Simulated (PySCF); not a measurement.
GeHF2Br, SMILES [F][GeH]([Br])[F]. Heavy atoms are numbered as in [GeH:1]([F:2])([F:3])[Br:4]. Hydrogens are named by the atom that carries them.

The structure is a stationary point at B3LYP-D3(BJ)/def2-SVP. This is a generated structure with no PubChem entry under its InChIKey; it may be hypothetical.

The numbers are results of PBE/pcSseg-1 (PySCF), not measurements.

GIAO shieldings, no solvent; atoms alike by connectivity are averaged. δ = σ(ref) − σ: ⁷³Ge against GeH4 (σ = 1614.4 ppm); ¹⁹F against CFCl3 (σ = 133.6 ppm); ¹H against TMS (σ = 31.49 ppm), references at their B3LYP-D3(BJ)/def2-TZVP geometries, non-relativistic (without spin–orbit terms, shifts of atoms bonded to Cl or Br come out too high).

```json
[
 {"atoms": "Ge1 (GeH)", "nucleus": "⁷³Ge", "count": "1", "δ (ppm)": "…"},
 {"atoms": "F2", "nucleus": "¹⁹F", "count": "2", "δ (ppm)": "-127.2"},
 {"atoms": "H on Ge1", "nucleus": "¹H", "count": "1", "δ (ppm)": "7.26"}
]
```

Complete the blanks. (Estimate from the structure and the level; the computed values follow.)


- Ge1 (GeH), δ (ppm): 407.1
